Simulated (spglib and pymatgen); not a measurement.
Total pair distribution g(r) of the ideal crystal, all pairs weighted alike, broadened by a Gaussian of σ = 0.08 Å:

(r (Å), g(r)): (2.2, 0.00); (2.3, 0.08); (2.4, 0.82); (2.5, 2.70); (2.6, 3.24); (2.7, 1.72); (2.8, 0.69); (2.9, 0.69); (3.0, 0.74); (3.1, 0.80); (3.2, 1.47); (3.3, 2.57); (3.4, 2.60); (3.5, 1.32); (3.6, 0.98); (3.7, 0.54); (3.8, 0.08); (3.9, 0.06); (4.0, 0.38); (4.1, 0.96); (4.2, 1.17); (4.3, 0.93); (4.4, 1.22); (4.5, 0.86); (4.6, 0.96); (4.7, 0.95); (4.8, 0.81); (4.9, 1.48); (5.0, 0.92); (5.1, 0.28); (5.2, 0.37); (5.3, 1.15); (5.4, 1.90); (5.5, 0.97); (5.6, 0.32); (5.7, 0.46); (5.8, 0.98); (5.9, 2.18); (6.0, 2.15)

Problem. Pick the candidate that matches the pair distribution.
(A) Eu(SiPd)2, I4/mmm (No. 139), a = b = 4.2368 Å, c = 9.9528 Å, α = β = γ = 90.00°
(B) LaGa3Pd2, P6/mmm (No. 191), a = b = 5.4437 Å, c = 4.2902 Å, α = β = 90.00°, γ = 120.00°
(C) LaGa3Pd, I-4m2 (No. 119), a = b = 4.3012 Å, c = 10.6342 Å, α = β = γ = 90.00°
(D) EuGa3Pd, Cmcm (No. 63), a = 6.3898 Å, b = 10.3209 Å, c = 5.9172 Å, α = β = γ = 90.00°

Solution. D, EuGa3Pd, Cmcm (No. 63), a = 6.3898 Å, b = 10.3209 Å, c = 5.9172 Å, α = β = γ = 90.00°

Other candidates: LaGa3Pd2, DFT-relaxed, Materials Project mp-21201; LaGa3Pd, DFT-relaxed, Materials Project mp-1222842; Eu(SiPd)2, DFT-relaxed, Materials Project mp-20115.

Coordinates from mp-1078429 of the Materials Project (computed, not measured). (spglib and pymatgen; tolerance 0.01 Å.)
